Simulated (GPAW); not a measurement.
**benzene-1,4-dithiol between two Al chains: transmission at several levels**

Aim: T(E), conductance and thermopower of benzene-1,4-dithiol between two Al chains, and what cheaper settings cost in accuracy.

Main program and level: GPAW 26.7.0; GPAW LCAO, PAW setups; Landauer transmission from Green's functions with principal layers (ASE), zero bias.

### 1. Starting point

The cell holds 24 atoms: 12 Al, 2 S, 4 H and 6 C. Cell: a = 11.273 Å, b = 9.000 Å, c = 36.369 Å, α = 90.0°, β = 90.0°, γ = 90.0°. Regions: left lead, 6 atoms (6 Al); channel, 12 atoms (2 S, 4 H and 6 C); right lead, 6 atoms (6 Al). Vacuum lies along a and b. The structure is stacked along c, and the current runs across the ab planes.

### 2. GPAW, dzp

The script solves lead and junction separately, takes H and S in the orbital basis, and joins semi-infinite leads through their self-energies; the dzp basis is the working standard.

run.py

```python
import json
import numpy as np
from ase import Atoms
from ase.transport.calculators import TransportCalculator
from gpaw import GPAW, FermiDirac
from gpaw.lcao.tools import get_lcao_hamiltonian
from scipy.linalg import eigh

# The junction with lead layers at both ends, along the third cell vector
device = Atoms(
    ['Al', 'Al', 'Al', 'Al', 'Al', 'Al', 'S', 'H', 'C', 'C', 'H', 'C', 'C', 'H', 'C', 'C', 'H', 'S', 'Al', 'Al', 'Al', 'Al', 'Al', 'Al'],
    positions=[
        [5.63639, 4.50000, 1.20000],
        [5.63639, 4.50000, 3.60000],
        [5.63639, 4.50000, 6.00000],
        [5.63639, 4.50000, 8.40000],
        [5.63639, 4.50000, 10.80000],
        [5.63639, 4.50000, 13.20000],
        [4.85881, 5.29498, 15.09825],
        [7.43878, 5.30341, 16.47822],
        [5.30091, 5.28433, 16.82091],
        [6.64067, 5.29123, 17.21625],
        [3.25000, 5.29948, 17.50470],
        [4.29858, 5.29134, 17.79400],
        [6.97420, 5.29134, 18.57469],
        [8.02279, 5.29949, 18.86399],
        [4.63212, 5.29123, 19.15244],
        [5.97188, 5.28433, 19.54778],
        [3.83400, 5.30341, 19.89048],
        [6.41398, 5.29498, 21.27044],
        [5.63639, 4.50000, 23.16869],
        [5.63639, 4.50000, 25.56869],
        [5.63639, 4.50000, 27.96869],
        [5.63639, 4.50000, 30.36869],
        [5.63639, 4.50000, 32.76869],
        [5.63639, 4.50000, 35.16869]],
    cell=[[11.27279, 0.0, 0.0], [0.0, 9.0, 0.0], [0.0, 0.0, 36.36869]],
    pbc=True)

# One principal layer of the lead: the first 4 atoms of the device
lead = Atoms(
    ['Al', 'Al', 'Al', 'Al'],
    positions=[
        [5.63639, 4.50000, 1.20000],
        [5.63639, 4.50000, 3.60000],
        [5.63639, 4.50000, 6.00000],
        [5.63639, 4.50000, 8.40000]],
    cell=[[11.27279, 0.0, 0.0], [0.0, 9.0, 0.0], [0.0, 0.0, 9.6]],
    pbc=True)

settings = dict(mode='lcao', basis='dzp', xc='PBE', h=0.2,
                occupations=FermiDirac(0.1), maxiter=250,
                mixer=dict(beta=0.1, nmaxold=8, weight=100.0),
                convergence=dict(density=0.0001))
energies = np.arange(-2, 2 + 1e-9, 0.05)
eta = 0.0001
n1, n2 = 1, 1
# k and -k transmit alike, so half of the mesh across the current serves
mesh = [(i, j) for i in range(n1) for j in range(n2) if (i, j) <= (-i % n1, -j % n2)]
weights = np.array([1 if (i, j) == (-i % n1, -j % n2) else 2 for i, j in mesh]) / (n1 * n2)

# [... helper functions left out ...]
fermi_lead = ground_state(lead, (1, 1, 12), 'lead.txt')
fermi_device = ground_state(device, (1, 1, 2), 'device.txt')
# [... loop over the mesh left out, but for ...]
        # Shift the lead onto the potential of the device's first layer
        shift = ((H[:, 0, 0] - H0[:, 0, 0]) / S0[0, 0]).real.mean()
# [...]
kT = 8.617333e-5 * 300
bias = [0.1, 0.2, 0.5, 1.0, 1.5, 2.0]
# [... integrals and printing left out ...]
```

The run is started by

```
$ OMP_NUM_THREADS=1 OPENBLAS_NUM_THREADS=1 python run.py
```

The program printed:

```text
basis functions: device 280, principal layer 52
Fermi level: lead -3.3393 eV, device -3.0962 eV; lead shifted by -0.0063 eV
largest coupling past the next layer 1.78e-15 eV, largest misfit of the first layer 0.046 eV
  E-E_F (eV)   T (one spin)  [channel counts left out]
    -2.000    3.9425e-02
    -1.950    9.8600e-02
    -1.900    4.0797e-01
    -1.850    7.3344e-01
    -1.800    1.4513e-01
    -1.750    5.0417e-02
    -1.700    2.3872e-02
    -1.650    1.3151e-02
    -1.600    7.8456e-03
    -1.550    4.8630e-03
    -1.500    3.0328e-03
    -1.450    1.8347e-03
    -1.400    1.0095e-03
    -1.350    4.1629e-04
    -1.300    3.3440e-09
    -1.250    4.2124e-11
[...]
1.650    1.6439e-01
     1.700    1.8422e-01
     1.750    2.0785e-01
     1.800    2.3628e-01
     1.850    2.7083e-01
     1.900    3.1331e-01
     1.950    3.6622e-01
     2.000    4.3329e-01
conductance at 300 K: 0.11042 G0 a cell; thermopower -13.17 uV/K
current from the zero-bias T(E) at 0.1 V: 0.85255 uA
current from the zero-bias T(E) at 0.2 V: 1.6886 uA
current from the zero-bias T(E) at 0.5 V: 4.0459 uA
current from the zero-bias T(E) at 1.0 V: 8.7617 uA
current from the zero-bias T(E) at 1.5 V: 15.755 uA
current from the zero-bias T(E) at 2.0 V: 16.626 uA
```

Run time: 69 s. Hardware: 1 thread of Arm Neoverse V2, shared host; peak memory 1.4 GiB.

This step gave:

```yaml
conductance: 0.1104 G₀
thermopower: -13.17 μV/K
largest_coupling_past_the_next_principal_layer: 1.78e-15 eV
largest_misfit_of_the_first_principal_layer: 0.04641 eV
shift_that_aligns_the_lead: -0.006349 eV
basis_functions_of_the_junction: 280
basis_functions_of_a_principal_layer: 52
transmission_at_the_fermi_level_one_spin: 0.1118
```

One spin. Table of transmission, zone mean by energy, zero at the Fermi level:

```
energy (eV)  transmission, zone mean
     -2.000                   0.0394
     -1.850                    0.733
     -1.800                    0.145
     -1.600                  0.00785
     -1.400                  0.00101
     -1.200                  9.6e-12
     -1.000                        0
     -0.800                        0
     -0.600                        0
     -0.400                  0.00379
     -0.200                   0.0576
      0.000                    0.112
      0.200                    0.139
      0.400                    0.222
      0.600                    0.539
      0.800                   0.0402
      1.000                   0.0464
      1.200                   0.0719
      1.400                    0.101
      1.600                    0.148
      1.800                    0.236
      2.000                    0.433
```

Not self-consistent under bias; the bias window is split evenly. Current through one cell, from the zero-bias transmission against bias:

```
bias (V)  current through one cell, from the zero-bias transmission (μA)
   0.100                                                           0.853
   0.200                                                            1.69
   0.500                                                            4.05
   1.000                                                            8.76
   1.500                                                            15.8
   2.000                                                            16.6
```

Table of transmission of the three most open eigenchannels by energy, zero at the Fermi level:

```
energy (eV)  channel 1  channel 2  channel 3
      -2.00     0.0394          0          0
      -1.90      0.408          0          0
      -1.80      0.145          0          0
      -1.70     0.0239          0          0
      -1.55    0.00486          0          0
      -1.45    0.00183          0          0
      -1.35     4.2e-4          0          0
      -1.25    4.2e-11          0          0
      -1.15    3.6e-12          0          0
      -1.05          0          0          0
      -0.90          0          0          0
      -0.80          0          0          0
      -0.70          0          0          0
      -0.60          0          0          0
      -0.50    1.2e-12          0          0
      -0.40    0.00363     1.6e-4          0
      -0.25     0.0438    0.00106          0
      -0.15     0.0704    0.00164          0
      -0.05     0.0987    0.00204          0
       0.00      0.110    0.00209          0
       0.05      0.118    0.00205          0
       0.15      0.131    0.00185          0
       0.25      0.148    0.00161          0
       0.40      0.221    0.00119          0
       0.50      0.357     7.5e-4          0
       0.60      0.539     1.3e-4    3.5e-11
       0.70      0.225     4.8e-4    1.1e-10
       0.80     0.0392    0.00101    2.9e-10
       0.90     0.0194     1.6e-4     2.3e-8
       1.05     0.0496    0.00372     2.9e-4
       1.15     0.0607    0.00485     3.1e-4
       1.25     0.0717    0.00614     3.2e-4
       1.35     0.0844    0.00765     3.3e-4
       1.45      0.100    0.00947     3.5e-4
       1.55      0.121     0.0117     3.6e-4
       1.70      0.168     0.0159     3.8e-4
       1.80      0.216     0.0198     3.8e-4
       1.90      0.288     0.0250     3.7e-4
       2.00      0.399     0.0341     3.3e-4
```

Couplings past the next layer reach 1.8e-15 eV, small enough to drop; the matrix elements of the cell's first layer differ from the bulk lead's by up to 0.046 eV. That layer keeps its own values in the calculation, and only beyond it is the lead taken as perfect. The Fermi levels of lead and junction count from different zeros of potential, one for each periodic cell; with both set to zero, the small remaining shift is what aligns them. By hand: G = 0.1104 × 77.48 μS = 8.56 μS, a resistance of 117 kΩ; at 0.1 V a linear junction would pass 0.856 μA, and the integral over the bias window gives 0.853 μA. Mott's formula, S = -(π²/3)(k_B²T/e) d ln T/dE, has the prefactor 7.33 μV/K·eV at 300 K; T = 0.1007 at -0.05 eV and 0.1202 at 0.05 eV give a slope of 1.77 per eV and S = -13.0 μV/K, beside -13.2 μV/K from the thermal integral, which interpolates the same grid.

### 3. GPAW, szp: basis = "szp(dzp)"

The second zeta is dropped, the polarisation orbitals stay.

Changes to run.py since step 2:

```diff
@@ -50,3 +50,3 @@
 
-settings = dict(mode='lcao', basis='dzp', xc='PBE', h=0.2,
+settings = dict(mode='lcao', basis='szp(dzp)', xc='PBE', h=0.2,
                 occupations=FermiDirac(0.1), maxiter=250,
```

The program printed:

```text
basis functions: device 196, principal layer 36
Fermi level: lead -3.8183 eV, device -3.6428 eV; lead shifted by -0.0089 eV
largest coupling past the next layer 1.11e-15 eV, largest misfit of the first layer 0.048 eV
  E-E_F (eV)   T (one spin)  [channel counts left out]
    -2.000    3.9537e-01
    -1.950    9.5724e-02
    -1.900    3.9829e-02
    -1.850    2.1131e-02
    -1.800    1.2681e-02
    -1.750    8.1448e-03
    -1.700    5.4236e-03
    -1.650    3.6597e-03
    -1.600    2.4484e-03
    -1.550    1.5775e-03
    -1.500    9.2679e-04
    -1.450    4.2381e-04
    -1.400    2.2633e-05
    -1.350    5.1768e-11
    -1.300    1.0798e-11
    -1.250    3.9011e-12
[...]
1.650    7.8290e-01
     1.700    8.9651e-01
     1.750    9.7909e-01
     1.800    1.0095e+00
     1.850    9.7907e-01
     1.900    8.9896e-01
     1.950    7.9217e-01
     2.000    6.8047e-01
conductance at 300 K: 0.157 G0 a cell; thermopower -20.87 uV/K
current from the zero-bias T(E) at 0.1 V: 1.216 uA
current from the zero-bias T(E) at 0.2 V: 2.4322 uA
current from the zero-bias T(E) at 0.5 V: 6.3393 uA
current from the zero-bias T(E) at 1.0 V: 18.603 uA
current from the zero-bias T(E) at 1.5 V: 22.113 uA
current from the zero-bias T(E) at 2.0 V: 23.67 uA
```

Wall time 54 s (1 thread); peak memory 1.4 GiB.

Numbers from this step:

| Property | Result |
| --- | --- |
| conductance | 0.1570 G₀ |
| thermopower | -20.87 μV/K |
| largest coupling past the next principal layer | 1.11e-15 eV |
| largest misfit of the first principal layer | 0.04770 eV |
| shift that aligns the lead | -0.008921 eV |
| basis functions of the junction | 196 |
| basis functions of a principal layer | 36 |
| transmission at the Fermi level (one spin) | 0.1576 |

One spin. Table of transmission, zone mean by energy, zero at the Fermi level:

energy (eV), transmission, zone mean and a bar:
```
    -2.00       0.40 ############
    -1.90       0.04 #
    -1.80       0.01 
    -1.70       0.01 
    -1.55       0.00 
    -1.45       0.00 
    -1.35       0.00 
    -1.25       0.00 
    -1.15       0.00 
    -1.05       0.00 
    -0.90       0.00 
    -0.80       0.00 
    -0.70       0.00 
    -0.60       0.00 
    -0.50       0.00 
    -0.40       0.00 
    -0.25       0.05 ##
    -0.15       0.09 ###
    -0.05       0.14 ####
     0.00       0.16 #####
     0.05       0.18 #####
     0.15       0.23 #######
     0.25       0.31 #########
     0.40       0.77 #######################
     0.45       0.94 ############################
     0.50       0.91 ###########################
     0.60       0.05 ##
     0.70       0.02 
     0.80       0.06 ##
     0.90       0.09 ###
     1.05       0.14 ####
     1.15       0.18 #####
     1.25       0.23 #######
     1.35       0.31 #########
     1.45       0.44 #############
     1.55       0.55 ################
     1.70       0.90 ###########################
     1.80       1.01 ##############################
     1.90       0.90 ###########################
     2.00       0.68 ####################
```

Not self-consistent under bias; the bias window is split evenly. The current through one cell, from the zero-bias transmission by bias:

| bias (V) | current through one cell, from the zero-bias transmission (μA) |
| --- | --- |
| 0.100 | 1.22 |
| 0.200 | 2.43 |
| 0.500 | 6.34 |
| 1.000 | 18.6 |
| 1.500 | 22.1 |
| 2.000 | 23.7 |

Transmission of the three most open eigenchannels against energy, zero at the Fermi level:

```csv
energy (eV),channel 1,channel 2,channel 3
-2.00,0.395,0,0
-1.85,0.0211,0,0
-1.70,0.00542,0,0
-1.60,0.00245,0,0
-1.45,4.2e-4,0,0
-1.30,1.1e-11,0,0
-1.15,0,0,0
-1.05,0,0,0
-0.90,0,0,0
-0.75,0,0,0
-0.60,0,0,0
-0.50,0,0,0
-0.35,0.0176,5.9e-4,0
-0.20,0.0685,0.00154,0
-0.05,0.133,0.00222,0
0.00,0.155,0.00226,0
0.05,0.177,0.00220,0
0.20,0.259,0.00178,0
0.35,0.550,0.00124,0
0.50,0.907,2.3e-4,2.2e-11
0.60,0.0513,1.2e-4,5.8e-10
0.75,0.0259,0.00264,4.8e-6
0.90,0.0869,0.00393,4.8e-5
1.05,0.131,0.00540,6.3e-5
1.15,0.169,0.00670,7.2e-5
1.30,0.257,0.00969,8.1e-5
1.45,0.425,0.0194,6.2e-5
1.60,0.653,0.00227,9.1e-4
1.70,0.889,0.00765,3.4e-4
1.85,0.967,0.0122,3.1e-4
2.00,0.664,0.0159,3.3e-4
```

The conductance, 0.157 G₀, lies 42 % above that of the dzp run.

### 4. GPAW, sz: basis = "sz(dzp)"

One function for each valence shell of the setup, as for a first survey of a large system.

Changes to run.py since step 3:

```diff
@@ -50,3 +50,3 @@
 
-settings = dict(mode='lcao', basis='szp(dzp)', xc='PBE', h=0.2,
+settings = dict(mode='lcao', basis='sz(dzp)', xc='PBE', h=0.2,
                 occupations=FermiDirac(0.1), maxiter=250,
```

The program printed:

```text
basis functions: device 84, principal layer 16
Fermi level: lead -4.0769 eV, device -3.8875 eV; lead shifted by 0.0010 eV
largest coupling past the next layer 9.49e-16 eV, largest misfit of the first layer 0.052 eV
  E-E_F (eV)   T (one spin)  [channel counts left out]
    -2.000    4.0851e-02
    -1.950    1.3998e-02
    -1.900    6.1274e-03
[...]
1.950    9.9558e-01
     2.000    9.9383e-01
conductance at 300 K: 0.22503 G0 a cell; thermopower -24.1 uV/K
current from the zero-bias T(E) at 0.1 V: 1.7486 uA
current from the zero-bias T(E) at 0.2 V: 3.5334 uA
current from the zero-bias T(E) at 0.5 V: 9.9594 uA
current from the zero-bias T(E) at 1.0 V: 20.373 uA
current from the zero-bias T(E) at 1.5 V: 21.133 uA
current from the zero-bias T(E) at 2.0 V: 22.749 uA
```

The job ended after 38 s (1 thread; peak memory 1.2 GiB).

This step gave:

```yaml
conductance: 0.2250 G₀
thermopower: -24.10 μV/K
largest_coupling_past_the_next_principal_layer: 9.49e-16 eV
largest_misfit_of_the_first_principal_layer: 0.05204 eV
shift_that_aligns_the_lead: 0.001017 eV
basis_functions_of_the_junction: 84
basis_functions_of_a_principal_layer: 16
transmission_at_the_fermi_level_one_spin: 0.2238
```

One spin. Transmission, zone mean against energy, zero at the Fermi level:

| energy (eV) | transmission, zone mean |
| --- | --- |
| -2.00 | 0.0409 |
| -1.85 | 0.00284 |
| -1.70 | 1.6e-10 |
| -1.60 | 5.7e-12 |
| -1.45 | 0 |
| -1.30 | 0 |
| -1.15 | 0 |
| -1.05 | 0 |
| -0.90 | 0 |
| -0.75 | 0 |
| -0.60 | 0 |
| -0.50 | 3.1e-12 |
| -0.35 | 0.0373 |
| -0.20 | 0.0942 |
| -0.05 | 0.190 |
| 0.00 | 0.224 |
| 0.05 | 0.260 |
| 0.20 | 0.463 |
| 0.35 | 0.906 |
| 0.50 | 0.0260 |
| 0.60 | 0.0149 |
| 0.75 | 0.0637 |
| 0.90 | 0.0872 |
| 1.05 | 0.114 |
| 1.15 | 0.137 |
| 1.30 | 0.189 |
| 1.45 | 0.280 |
| 1.55 | 0.483 |
| 1.60 | 0.385 |
| 1.70 | 0.546 |
| 1.85 | 0.853 |
| 2.00 | 0.994 |

The conductance, 0.225 G₀, lies 104 % above that of the dzp run.

### 5. RPBE in the dzp basis: xc = "RPBE"

Back in the dzp basis, the functional changes from PBE to RPBE, to set the spread between functionals beside that between bases.

Changes to run.py since step 4:

```diff
@@ -50,3 +50,3 @@
 
-settings = dict(mode='lcao', basis='sz(dzp)', xc='PBE', h=0.2,
+settings = dict(mode='lcao', basis='dzp', xc='RPBE', h=0.2,
                 occupations=FermiDirac(0.1), maxiter=250,
```

The program printed:

```text
basis functions: device 280, principal layer 52
Fermi level: lead -3.2842 eV, device -3.0382 eV; lead shifted by -0.0053 eV
largest coupling past the next layer 1.49e-15 eV, largest misfit of the first layer 0.047 eV
  E-E_F (eV)   T (one spin)  [channel counts left out]
    -2.000    3.7870e-02
    -1.950    9.4560e-02
    -1.900    3.9508e-01
[...]
1.950    3.3018e-01
     2.000    3.8860e-01
conductance at 300 K: 0.10438 G0 a cell; thermopower -11.73 uV/K
current from the zero-bias T(E) at 0.1 V: 0.80555 uA
current from the zero-bias T(E) at 0.2 V: 1.5933 uA
current from the zero-bias T(E) at 0.5 V: 3.7741 uA
current from the zero-bias T(E) at 1.0 V: 7.5898 uA
current from the zero-bias T(E) at 1.5 V: 14.695 uA
current from the zero-bias T(E) at 2.0 V: 16.267 uA
```

Run time: 69 s. Hardware: 1 thread; peak memory 1.4 GiB.

This step gave:

```
conductance                                    : 0.1044 G₀
thermopower                                    : -11.73 μV/K
largest coupling past the next principal layer : 1.49e-15 eV
largest misfit of the first principal layer    : 0.04706 eV
shift that aligns the lead                     : -0.005278 eV
basis functions of the junction                : 280
basis functions of a principal layer           : 52
transmission at the Fermi level (one spin)     : 0.1058
```

One spin. The transmission, zone mean by energy, zero at the Fermi level:

```
energy (eV)  transmission, zone mean
      -2.00                   0.0379
      -1.85                    0.727
      -1.70                   0.0226
      -1.60                  0.00736
      -1.45                  0.00169
      -1.30                   1.4e-9
      -1.15                  3.0e-12
      -1.05                        0
      -0.90                        0
      -0.75                        0
      -0.60                        0
      -0.50                  1.0e-12
      -0.35                   0.0253
      -0.20                   0.0563
      -0.05                   0.0962
       0.00                    0.106
       0.05                    0.113
       0.20                    0.125
       0.35                    0.156
       0.50                    0.260
       0.60                    0.419
       0.65                    0.487
       0.75                    0.256
       0.90                   0.0306
       1.05                   0.0428
       1.15                   0.0580
       1.30                   0.0775
       1.45                    0.101
       1.60                    0.136
       1.70                    0.169
       1.85                    0.246
       2.00                    0.389
```

The conductance, 0.104 G₀, lies 5.5 % below that of the dzp run.

### 6. Cost and result by level

Times are for 1 thread of Arm Neoverse V2, shared host. The series side by side:

```
no.       run  conductance (G₀)  time  memory (GiB)
  1       dzp            0.1104  69 s           1.4
  2       szp            0.1570  54 s           1.4
  3        sz            0.2250  38 s           1.2
  4  dzp RPBE            0.1044  69 s           1.4
```

(Part 1 of 2 ends here.)

[Logs are printed without paths, hosts, clocks, repeated set-up lines and the standing remarks that a program may print on its own settings, such as how far it seeks lower states.]

[Hosts, paths, dates, database ids (printed as entryN), source tags and the programs' standing remarks are cut or masked in the printed files.]
